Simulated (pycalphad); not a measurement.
Source of the numbers: pycalphad with the COST 507 light-alloy database (1999); pressure 1 atm. The database dates from 1999; later assessments differ in places, in temperatures and in the compounds included.

Zn-62.8Sn (at.%): equilibrium cooling sequence

```csv
T (°C),phases above,phases below
300.2,LIQUID,HCP_ZN + LIQUID
198.5,HCP_ZN + LIQUID,BCT_A5 + HCP_ZN
```

Changes were sought between steps of 20 K, so a narrower field can be missed.

HCP_ZN is hcp (Zn); BCT_A5 is bct (Sn).
